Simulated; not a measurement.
**SiRu in Fm-3m**

```cif
data_Ru4Si4
_chemical_formula_sum 'Si4 Ru4'
_space_group_name_H-M_alt 'Fm-3m'
_space_group_IT_number 225
_space_group_name_Hall '-F 4 2 3'
_cell_length_a 4.88517
_cell_length_b 4.88517
_cell_length_c 4.88517
_cell_angle_alpha 90.000
_cell_angle_beta 90.000
_cell_angle_gamma 90.000
loop_
_atom_site_label
_atom_site_type_symbol
_atom_site_symmetry_multiplicity
_atom_site_Wyckoff_symbol
_atom_site_fract_x
_atom_site_fract_y
_atom_site_fract_z
_atom_site_occupancy
Si1 Si 4 a 0.00000 0.00000 0.00000 1
Ru1 Ru 4 b 0.50000 0.50000 0.50000 1
```

Task: Do the factor-group analysis of the Γ-point phonons.

Result: Point group m-3m, 2 atoms in the primitive cell, 6 modes. Γ = 2T1u. Acoustic: T1u. IR active: T1u. Raman active: none. Silent: none. (Labels as in phonopy's character tables, standard setting.)

The structure was relaxed: PBE, not spin-polarised, no dispersion term. This is a model phase: the elements were set into a structure type, and it need not exist. By spglib and pymatgen, symprec 0.01 Å.
